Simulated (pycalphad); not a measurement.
Phase fractions of Al-5.426Cu-0.8403Li (wt.%)

Computed with pycalphad from the COST 507 light-alloy database (1999), at 1 atm. These are 1990s assessments: newer ones move some temperatures and phases. Phase fractions are per mole of atoms. Kinetics are ignored, which matters at the lower temperatures.

```tsv
T (K)	LIQUID	FCC_A1	ALCULI_TB	ALCULI_T1	ALCULI_T2
925	1.000	-	-	-	-
900	0.384	0.616	-	-	-
875	0.192	0.808	-	-	-
850	0.107	0.893	-	-	-
825	0.049	0.951	-	-	-
800	-	0.991	0.009	-	-
775	-	0.975	0.025	-	-
750	-	0.963	0.037	-	-
725	-	0.954	0.046	-	-
700	-	0.946	0.048	0.006	-
675	-	?	?	?	-
650	-	0.929	0.028	0.043	-
625	-	0.923	0.018	0.060	-
600	-	0.917	0.009	0.074	-
575	-	0.913	trace	0.087	-
550	-	0.910	-	0.090	-
525	-	0.909	-	0.091	-
500	-	0.908	-	0.092	-
475	-	0.906	-	0.091	0.003
450	-	?	-	?	?
425	-	0.895	-	0.083	0.022
400	-	0.891	-	0.080	0.029
```

**Question.** Complete the blanks.

**Answer.** 
- 675, FCC_A1: 0.937
- 675, ALCULI_TB: 0.038
- 675, ALCULI_T1: 0.025
- 450, FCC_A1: 0.900
- 450, ALCULI_T1: 0.087
- 450, ALCULI_T2: 0.014

Database names, with the compositions (at.%) that they take in these runs: ALCULI_TB: Al 60 Cu 32 Li 8; ALCULI_T1: Al 50 Cu 25 Li 25; ALCULI_T2: Al 57 Li 32 Cu 11. FCC_A1 is fcc.
